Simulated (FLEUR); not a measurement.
# YbRh: parallel and opposed starts, part 2 of 3

Aim: find out whether YbRh carries moments, and which collinear order costs least.

FLEUR MaX-R8.1; PBE with U = 6.7 eV, J = 0.7 eV on Yb f; all-electron FLAPW, Dirac cores, scalar-relativistic bands.

So far, largest spin moment in the muffin-tin sphere (μB): step 2 (start 1: ferro +) 0.438.

## (3) Start 2: antiferro q=(1/2,1/2,1/2) +-

Reversing part of the moments tests the sign of the couplings between them.

This order needs a doubled cell of 4 atoms. The mesh is halved along the doubled vector, so that both cells sample the same points. The k list default-1 (kpts.xml, not shown) is a Γ-centred 4×8×8 mesh.

inp.xml

```
<?xml version="1.0" encoding="UTF-8" standalone="no"?>
<fleurInput fleurInputVersion="0.39">
   <comment>
      YbRh
   </comment>
   <calculationSetup>
      <cutoffs Kmax="3.6" Gmax="10.8" GmaxXC="10.8" numbands="0"/>
      <scfLoop itmax="130" minDistance="0.0001" maxIterBroyd="15" imix="Anderson" alpha="0.05" precondParam="0.0" spinf="2.0" sdNocoIR="T"/>
      <coreElectrons ctail="T" frcor="F" kcrel="0" coretail_lmax="0"/>
      <xcFunctional name="pbe" relativisticCorrections="F"/>
      <magnetism jspins="2"/>
      <soc l_soc="F" theta="0.0" phi="0.0" spav="F"/>
      <expertModes spex="0" secvar="F"/>
      <geometryOptimization l_f="F" forcealpha="1.0" forcemix="BFGS" epsdisp="0.00001" epsforce="0.00001"/>
      <ldaU l_linMix="F" mixParam="0.05" spinf="1.0"/>
   </calculationSetup>
   <cell>
      <bzIntegration valenceElectrons="78.0" mode="hist" fermiSmearingEnergy="0.00183747">
         <kPointListSelection listName="default-1"/>
         <xi:include xmlns:xi="http://www.w3.org/2001/XInclude" href="kpts.xml"> </xi:include>
      </bzIntegration>
      <xi:include xmlns:xi="http://www.w3.org/2001/XInclude" href="sym.xml"> </xi:include>
      <bulkLattice scale="1.0">
         <bravaisMatrix>
            <row-1>   12.5506311743398964     0.0000000000000000     0.0000000000000000</row-1>
            <row-2>    6.2753155871699482     6.2753155871699482     0.0000000000000000</row-2>
            <row-3>    6.2753155871699482     0.0000000000000000     6.2753155871699482</row-3>
         </bravaisMatrix>
      </bulkLattice>
   </cell>
   <atomSpecies>
      <species name="Ytterbium 1.001" element="Yb" atomicNumber="70">
         <mtSphere radius="2.65" gridPoints="877" logIncrement="0.015"/>
         <atomicCutoffs lmax="10" lnonsphr="8"/>
         <electronConfig flipSpins="F">
            <coreConfig>(1s1/2) (2s1/2) (2p1/2) (2p3/2) (3s1/2) (3p1/2) (3p3/2) (4s1/2) (3d3/2) (3d5/2) (4p1/2) (4p3/2) (4d3/2) (4d5/2)</coreConfig>
            <valenceConfig>(5s1/2) (5p1/2) (5p3/2) (6s1/2) (4f5/2) (4f7/2)</valenceConfig>
         </electronConfig>
         <energyParameters s="6" p="6" d="5" f="4"/>
         <ldaU l="3" U="6.7" J="0.7" l_amf="F"/>
         <lo type="SCLO" l="0" n="5" eDeriv="0"/>
         <lo type="SCLO" l="1" n="5" eDeriv="0"/>
      </species>
      <species name="Rhodium (Rh)" element="Rh" atomicNumber="45">
         <mtSphere radius="2.65" gridPoints="877" logIncrement="0.015"/>
         <atomicCutoffs lmax="10" lnonsphr="8"/>
         <electronConfig flipSpins="F">
            <coreConfig>(1s1/2) (2s1/2) (2p1/2) (2p3/2) (3s1/2) (3p1/2) (3p3/2) (4s1/2) (3d3/2) (3d5/2)</coreConfig>
            <valenceConfig>(4p1/2) (4p3/2) (5s1/2) (4d3/2) (4d5/2)</valenceConfig>
            <stateOccupation state="(5s1/2)" spinUp="0.500000" spinDown="0.500000"/>
            <stateOccupation state="(4d3/2)" spinUp="1.600000" spinDown="1.600000"/>
            <stateOccupation state="(4d5/2)" spinUp="2.400000" spinDown="2.400000"/>
         </electronConfig>
         <energyParameters s="5" p="5" d="4" f="4"/>
         <lo type="SCLO" l="1" n="4" eDeriv="0"/>
      </species>
   </atomSpecies>
   <atomGroups>
      <atomGroup species="Ytterbium 1.001">
         <relPos label="                   1">1.000/2.000 1.000/2.000 1.000/2.000</relPos>
         <force calculate="T" relaxXYZ="TTT"/>
      </atomGroup>
      <atomGroup species="Ytterbium 1.001">
         <relPos label="                   2">.0000000000 1.000/2.000 1.000/2.000</relPos>
         <force calculate="T" relaxXYZ="TTT"/>
      </atomGroup>
      <atomGroup species="Rhodium (Rh)">
         <relPos label="                   3">-1.000/4.000 .0000000000 .0000000000</relPos>
         <relPos label="                   4">1.000/4.000 .0000000000 .0000000000</relPos>
         <force calculate="T" relaxXYZ="TTT"/>
      </atomGroup>
   </atomGroups>
   <output dos="F" band="F" slice="F">
      <bandDOS minEnergy="-.5*Htr" maxEnergy="0.5*Htr" sigma="0.015" storeEVData="T"/>
      <plotting iplot="0" polar="F">
         <plot TwoD="T" vec1="  1.0  0.0  0.0" vec2="  0.0  1.0  0.0" vec3="  0.0  0.0  1.0" zero="  0.0  0.0  0.0" file="plot"/>
      </plotting>
      <moessbauerParams electricFieldGradient="F" isomerShift="F" coreHyperfine="F" valenceHyperfine="F"/>
   </output>
</fleurInput>
```

crystal.txt

```
YbRh
&input film=F cartesian=F /
6.64150800000  0.00000000000  0.00000000000
3.32075400000  3.32075400000  0.00000000000
3.32075400000  0.00000000000  3.32075400000
1.8897261246
1.0 1.0 1.0

4
70 0.75000000000  0.50000000000  0.50000000000 : 1.001
70 0.25000000000  0.50000000000  0.50000000000 : -1.001
45 0.00000000000  0.00000000000  0.00000000000
45 0.50000000000  0.00000000000  0.00000000000

&kpt div1=4 div2=8 div3=8 gamma=T /
```

On the command line:

```bash
> OMP_NUM_THREADS=1 inpgen -f crystal.txt > inpgen.log  # inp.xml is then edited as shown
> OMP_NUM_THREADS=1 mpirun -n 4 fleur_MPI > fleur.log
```

Output:

```text
[banner, memory and clock lines left out]
Welcome to FLEUR        (www.flapw.de)
      MaX-Release 8.1          (www.max-centre.eu)

 ========== k-point set info ==========
 Selected k-point list: default-1
 k-point list type: mesh
 0 x 0 x 0
 Number of k points: 40

 ------------Calculation Setup---------------------------
 Number of PE/node        :            4
 Number of OMP-threads    :            1
 k-points in parallel     :            4
 pe's per k-point         :            1
 No of k-point loops      :           10
 Eigenvalue solver        :       lapack
 Number of basis functions:          423
 Approximate size of matrices (H+S) per k-point:         0.003 GB
 Iteration:     1   Distance:      58.06748808 me/bohr^3
 Iteration:     2   Distance:      47.20437531 me/bohr^3
 Iteration:     3   Distance:      42.31887908 me/bohr^3
 Iteration:     4   Distance:      67.23085306 me/bohr^3
 Iteration:     5   Distance:      54.56951224 me/bohr^3
 Iteration:     6   Distance:      70.66842386 me/bohr^3
 Iteration:     7   Distance:      35.95782712 me/bohr^3
 Iteration:     8   Distance:      21.33737658 me/bohr^3
 Iteration:     9   Distance:       6.32952825 me/bohr^3
 Iteration:    10   Distance:       5.62932719 me/bohr^3
[... 28 iterations left out ...]
 Iteration:    39   Distance:       0.00019856 me/bohr^3
 Iteration:    40   Distance:       0.00019365 me/bohr^3
 Iteration:    41   Distance:       0.00018356 me/bohr^3
 Iteration:    42   Distance:       0.00016862 me/bohr^3
 Iteration:    43   Distance:       0.00024544 me/bohr^3
 Iteration:    44   Distance:       0.00030647 me/bohr^3
 Iteration:    45   Distance:       0.00021876 me/bohr^3
 Iteration:    46   Distance:       0.00011037 me/bohr^3
 Iteration:    47   Distance:       0.00010433 me/bohr^3
 Iteration:    48   Distance:       0.00009067 me/bohr^3

 ********************************************************************
 Run finished successfully
 Stop message:
   all done
 ********************************************************************

--- out.xml (last complete iteration) ---
<iteration numberForCurrentRun="   48" overallNumber="   48">
         [... left out ...]
         <bandgap value="0.0000001026" units="eV"/>
         <sumValenceSingleParticleEnergies value="-13.1030710648" units="Htr"/>
         <FermiEnergy value="0.3788982621" units="Htr"/>
         <valenceDensity>
            <mtCharges spin="1">
               <mtCharge atomType="1" total="11.4015905" s="1.1276467" p="3.0028274" d="0.3031793" f="6.9615687"/>
               <mtCharge atomType="2" total="10.9587828" s="1.1272180" p="3.0020248" d="0.3009309" f="6.5222686"/>
               <mtCharge atomType="3" total="7.1722953" s="0.2462287" p="3.1186683" d="3.7923561" f="0.0111066"/>
            </mtCharges>
            <mtCharges spin="2">
               <mtCharge atomType="1" total="10.9587760" s="1.1272182" p="3.0020253" d="0.3009325" f="6.5222596"/>
               <mtCharge atomType="2" total="11.4015867" s="1.1276464" p="3.0028269" d="0.3031775" f="6.9615675"/>
               <mtCharge atomType="3" total="7.1722951" s="0.2462287" p="3.1186683" d="3.7923559" f="0.0111066"/>
            </mtCharges>
            <spinDependentCharge spin="1" total="39.0000055" interstitial="2.2950416" mtSpheres="36.7049639"/>
            <spinDependentCharge spin="2" total="38.9999945" interstitial="2.2950415" mtSpheres="36.7049530"/>
            <totalCharge value="78.0000000000"/>
         </valenceDensity>
         [... left out ...]
         <magneticMomentsInMTSpheres units="muBohr">
            <globalMagMoment atomType="1" vec="0.00000   0.00000   0.44281"/>
            <localMagMoment atomType="1" vec="0.00000   0.00000   0.44281"/>
            <globalMagMoment atomType="2" vec="0.00000   0.00000  -0.44280"/>
            <localMagMoment atomType="2" vec="0.00000   0.00000  -0.44280"/>
            <globalMagMoment atomType="3" vec="0.00000   0.00000   0.00000"/>
            <localMagMoment atomType="3" vec="0.00000   0.00000   0.00000"/>
         </magneticMomentsInMTSpheres>
         [... left out ...]
         <totalEnergy value="   -37722.3918587845" units="Htr">
            <sumOfEigenvalues value="   -22902.8508845578">
               <coreElectrons value="-22889.7478134930"/>
               <valenceElectrons value="-13.1030710648"/>
            </sumOfEigenvalues>
            <densityCoulombPotentialIntegral value="-63023.5744240709"/>
            <densityEffectivePotentialIntegral value="-64157.1304973237"/>
            <chargeDenXCDenIntegral value="-867.4760124884"/>
            <FockExchangeEnergyValence value="0.0000000000"/>
            <FockExchangeEnergyCore value="0.0000000000"/>
         [... left out ...]
            <dftUCorrection value="-2.9022506135"/>
            <tkbTimesEntropy value="0.0024299750"/>
            <freeEnergy value="-37722.3942887594"/>
            <extrapolationTo0K value="-37722.3930737720"/>
         </totalEnergy>
         [... left out ...]
         <ldaUDensityMatrixConvergence>
            <distance spin="1" distance="0.000004"/>
            <distance spin="2" distance="0.000003"/>
         </ldaUDensityMatrixConvergence>
         <densityConvergence units="me/bohr^3">
            <chargeDensity spin="1" distance="0.0000656208"/>
            <chargeDensity spin="2" distance="0.0000556053"/>
            <overallChargeDensity distance="0.0000810913"/>
            <spinDensity distance="0.0000906657"/>
         </densityConvergence>
      </iteration>
```

The job ended after 2.1 min (4 MPI ranks of Intel Xeon Platinum 8488C (Sapphire Rapids), shared host; peak memory 0.38 GiB).

Spin moment in the muffin-tin sphere by atom:

| atom | spin moment in the muffin-tin sphere (μB) |
| --- | --- |
| Yb1 | 0.443 |
| Yb2 | -0.443 |
| Rh3 | 0.000 |
| Rh4 | 0.000 |

This step gave:

- free energy: -1026478.6411 eV
- program's band gap on this mesh (in a metal only a level spacing): 1.03e-7 eV
- magnetization: 0 μB
- final state: antiferromagnetic

It lies 13.1 meV a seeded atom over the first start, and its largest moment is 0.443 μB against 0.438 μB.

## (4) Run 3 (antiferro q=(0,1/2,1/2) +-)

Reversing part of the moments tests the sign of the couplings between them.

The cell is doubled to 4 atoms to hold this order. The mesh is halved along the doubled vector, so that both cells sample the same points. The k list default-1 (kpts.xml, not shown) is a Γ-centred 8×4×8 mesh.

inp.xml, as its differences from that of step 3:

```diff
@@ -24,5 +24,5 @@
          <bravaisMatrix>
-            <row-1>   12.5506311743398964     0.0000000000000000     0.0000000000000000</row-1>
-            <row-2>    6.2753155871699482     6.2753155871699482     0.0000000000000000</row-2>
-            <row-3>    6.2753155871699482     0.0000000000000000     6.2753155871699482</row-3>
+            <row-1>    6.2753155871699482     0.0000000000000000     0.0000000000000000</row-1>
+            <row-2>    0.0000000000000000    12.5506311743398964     0.0000000000000000</row-2>
+            <row-3>    0.0000000000000000     6.2753155871699482     6.2753155871699482</row-3>
          </bravaisMatrix>
@@ -59,3 +59,3 @@
       <atomGroup species="Ytterbium 1.001">
-         <relPos label="                   1">1.000/2.000 1.000/2.000 1.000/2.000</relPos>
+         <relPos label="                   1">1.000/2.000 .0000000000 1.000/2.000</relPos>
          <force calculate="T" relaxXYZ="TTT"/>
@@ -63,3 +63,3 @@
       <atomGroup species="Ytterbium 1.001">
-         <relPos label="                   2">.0000000000 1.000/2.000 1.000/2.000</relPos>
+         <relPos label="                   2">1.000/2.000 1.000/2.000 1.000/2.000</relPos>
          <force calculate="T" relaxXYZ="TTT"/>
@@ -67,4 +67,4 @@
       <atomGroup species="Rhodium (Rh)">
-         <relPos label="                   3">-1.000/4.000 .0000000000 .0000000000</relPos>
-         <relPos label="                   4">1.000/4.000 .0000000000 .0000000000</relPos>
+         <relPos label="                   3">.0000000000 .0000000000 .0000000000</relPos>
+         <relPos label="                   4">.0000000000 1.000/2.000 .0000000000</relPos>
          <force calculate="T" relaxXYZ="TTT"/>
```

crystal.txt

```
YbRh
&input film=F cartesian=F /
3.32075400000  0.00000000000  0.00000000000
0.00000000000  6.64150800000  0.00000000000
0.00000000000  3.32075400000  3.32075400000
1.8897261246
1.0 1.0 1.0

4
70 0.50000000000  0.00000000000  0.50000000000 : 1.001
70 0.50000000000  0.50000000000  0.50000000000 : -1.001
45 0.00000000000  0.00000000000  0.00000000000
45 0.00000000000  0.50000000000  0.00000000000

&kpt div1=8 div2=4 div3=8 gamma=T /
```

Output:

```text
[banner, memory and clock lines left out]
Welcome to FLEUR        (www.flapw.de)
      MaX-Release 8.1          (www.max-centre.eu)

 ========== k-point set info ==========
 Selected k-point list: default-1
 k-point list type: mesh
 0 x 0 x 0
 Number of k points: 68

 [... set-up left out ...]
 Iteration:     1   Distance:      58.01864998 me/bohr^3
 Iteration:     2   Distance:      47.20658891 me/bohr^3
 Iteration:     3   Distance:      42.32547602 me/bohr^3
 Iteration:     4   Distance:      68.16395809 me/bohr^3
 Iteration:     5   Distance:      55.79296027 me/bohr^3
[...]
[... left out ...]
            <freeEnergy value="-37722.3946299840"/>
            <extrapolationTo0K value="-37722.3935463049"/>
         </totalEnergy>
         [... left out ...]
         <ldaUDensityMatrixConvergence>
            <distance spin="1" distance="0.000002"/>
            <distance spin="2" distance="0.000005"/>
         </ldaUDensityMatrixConvergence>
         <densityConvergence units="me/bohr^3">
            <chargeDensity spin="1" distance="0.0000344974"/>
            <chargeDensity spin="2" distance="0.0000864458"/>
            <overallChargeDensity distance="0.0000858387"/>
            <spinDensity distance="0.0000997878"/>
         </densityConvergence>
      </iteration>
```

Run time: 2.5 min. Hardware: 4 MPI ranks; peak memory 0.45 GiB; 9.9 min of CPU time.

Spin moment in the muffin-tin sphere by atom:

| atom | spin moment in the muffin-tin sphere (μB) |
| --- | --- |
| Yb1 | 0.444 |
| Yb2 | -0.444 |
| Rh3 | 0.000 |
| Rh4 | 0.000 |

This step gave:

```
free energy                                                       : -1026478.6504 eV
program's band gap on this mesh (in a metal only a level spacing) : 0.004079 eV
magnetization                                                     : 0 μB
final state                                                       : antiferromagnetic
```

It lies 8.46 meV a seeded atom over the first start, and its largest moment is 0.444 μB against 0.438 μB.

## (5) An attempt with other settings

A slip in the input shows what the program catches and what it lets pass.

inp.xml

```
<?xml version="1.0" encoding="UTF-8" standalone="no"?>
<fleurInput fleurInputVersion="0.39">
   <comment>
      YbRh
   </comment>
   <calculationSetup>
      <cutoffs Kmax="3.6" Gmax="10.8" GmaxXC="10.8" numbands="0"/>
      <scfLoop itmax="60" minDistance="0.0001" maxIterBroyd="15" imix="Anderson" alpha="0.05" precondParam="0.0" spinf="2.0" sdNocoIR="T"/>
      <coreElectrons ctail="T" frcor="F" kcrel="0" coretail_lmax="0"/>
      <xcFunctional name="pbe96" relativisticCorrections="F"/>
      <magnetism jspins="2"/>
      <soc l_soc="F" theta="0.0" phi="0.0" spav="F"/>
      <expertModes spex="0" secvar="F"/>
      <geometryOptimization l_f="F" forcealpha="1.0" forcemix="BFGS" epsdisp="0.00001" epsforce="0.00001"/>
      <ldaU l_linMix="F" mixParam="0.05" spinf="1.0"/>
   </calculationSetup>
   <cell>
      <bzIntegration valenceElectrons="39.0" mode="hist" fermiSmearingEnergy="0.00183747">
         <kPointListSelection listName="default-1"/>
         <xi:include xmlns:xi="http://www.w3.org/2001/XInclude" href="kpts.xml"> </xi:include>
      </bzIntegration>
      <xi:include xmlns:xi="http://www.w3.org/2001/XInclude" href="sym.xml"> </xi:include>
      <bulkLattice scale="1.0">
         <bravaisMatrix>
            <row-1>    6.2753155871699482     0.0000000000000000     0.0000000000000000</row-1>
            <row-2>    0.0000000000000000     6.2753155871699482     0.0000000000000000</row-2>
            <row-3>    0.0000000000000000     0.0000000000000000     6.2753155871699482</row-3>
         </bravaisMatrix>
      </bulkLattice>
   </cell>
   <atomSpecies>
      <species name="Ytterbium 1.001" element="Yb" atomicNumber="70">
         <mtSphere radius="2.65" gridPoints="877" logIncrement="0.015"/>
         <atomicCutoffs lmax="10" lnonsphr="8"/>
         <electronConfig flipSpins="F">
            <coreConfig>(1s1/2) (2s1/2) (2p1/2) (2p3/2) (3s1/2) (3p1/2) (3p3/2) (4s1/2) (3d3/2) (3d5/2) (4p1/2) (4p3/2) (4d3/2) (4d5/2)</coreConfig>
            <valenceConfig>(5s1/2) (5p1/2) (5p3/2) (6s1/2) (4f5/2) (4f7/2)</valenceConfig>
         </electronConfig>
         <energyParameters s="6" p="6" d="5" f="4"/>
         <ldaU l="3" U="6.7" J="0.7" l_amf="F"/>
         <lo type="SCLO" l="0" n="5" eDeriv="0"/>
         <lo type="SCLO" l="1" n="5" eDeriv="0"/>
      </species>
      <species name="Rhodium (Rh)" element="Rh" atomicNumber="45">
         <mtSphere radius="2.65" gridPoints="877" logIncrement="0.015"/>
         <atomicCutoffs lmax="10" lnonsphr="8"/>
         <electronConfig flipSpins="F">
            <coreConfig>(1s1/2) (2s1/2) (2p1/2) (2p3/2) (3s1/2) (3p1/2) (3p3/2) (4s1/2) (3d3/2) (3d5/2)</coreConfig>
            <valenceConfig>(4p1/2) (4p3/2) (5s1/2) (4d3/2) (4d5/2)</valenceConfig>
            <stateOccupation state="(5s1/2)" spinUp="0.500000" spinDown="0.500000"/>
            <stateOccupation state="(4d3/2)" spinUp="1.600000" spinDown="1.600000"/>
            <stateOccupation state="(4d5/2)" spinUp="2.400000" spinDown="2.400000"/>
         </electronConfig>
         <energyParameters s="5" p="5" d="4" f="4"/>
         <lo type="SCLO" l="1" n="4" eDeriv="0"/>
      </species>
   </atomSpecies>
   <atomGroups>
      <atomGroup species="Ytterbium 1.001">
         <relPos label="                   1">1.000/2.000 1.000/2.000 1.000/2.000</relPos>
         <force calculate="T" relaxXYZ="TTT"/>
      </atomGroup>
      <atomGroup species="Rhodium (Rh)">
         <relPos label="                   2">.0000000000 .0000000000 .0000000000</relPos>
         <force calculate="T" relaxXYZ="TTT"/>
      </atomGroup>
   </atomGroups>
   <output dos="F" band="F" slice="F">
      <bandDOS minEnergy="-.5*Htr" maxEnergy="0.5*Htr" sigma="0.015" storeEVData="T"/>
      <plotting iplot="0" polar="F">
         <plot TwoD="T" vec1="  1.0  0.0  0.0" vec2="  0.0  1.0  0.0" vec3="  0.0  0.0  1.0" zero="  0.0  0.0  0.0" file="plot"/>
      </plotting>
      <moessbauerParams electricFieldGradient="F" isomerShift="F" coreHyperfine="F" valenceHyperfine="F"/>
   </output>
</fleurInput>
```

crystal.txt

```
YbRh
&input film=F cartesian=F /
3.32075400000  0.00000000000  0.00000000000
0.00000000000  3.32075400000  0.00000000000
0.00000000000  0.00000000000  3.32075400000
1.8897261246
1.0 1.0 1.0

2
70 0.50000000000  0.50000000000  0.50000000000 : 1.001
45 0.00000000000  0.00000000000  0.00000000000

&kpt div1=8 div2=8 div3=8 gamma=T /
```

Output:

```text
Welcome to FLEUR        (www.flapw.de)
      MaX-Release 8.1          (www.max-centre.eu)
inp.xml:10: Schemas validity error : Element 'xcFunctional', attribute 'name': [facet 'enumeration'] The value 'pbe96' is not an element of the set {'x-a', 'mjw', 'pz', 'bh', 'wign', 'hl', 'vwn', 'xal', 'l91', 'pw91', 'pbe', 'rpbe', 'Rpbe', 'wc', 'PBEs', 'pbe0', 'hse', 'vhse', 'lhse', 'hf', 'LibXC'}.
**************FLEUR-Error*****************
Error message: XML document cannot be validated against Schema.
Error occurred in subroutine: xml%ValidateDoc
Hint: If there are no details listed above this message use 'xmllint --xinclude --schema FleurInputSchema.xsd inp.xml'.
Error from PE:0/4
*****************************************

Memory (rank 0): 0.029 GB (peak 0.026 GB)
```

Wall time 2.6 s (4 MPI ranks); peak memory 0.19 GiB.

The run ended with an error.

The program's message: “XML document cannot be validated against Schema.”

The fault in the input: an unknown functional.

The functional must be one that the program lists.

(Part 2 of 3 ends here.)

[Logs and program files are shortened in this print: banners, set-up blocks, solver, clock and traceback lines can be left out without a mark of their own.]

[Logs are printed without paths, hosts, clocks, repeated set-up lines and the standing remarks that a program may print on its own settings, such as how far it seeks lower states.]

[Hosts, paths, dates, database ids (printed as entryN), source tags and the programs' standing remarks are cut or masked in the printed files.]

[Where a cell is said to come from a database of computed structures, the database is the Materials Project.]
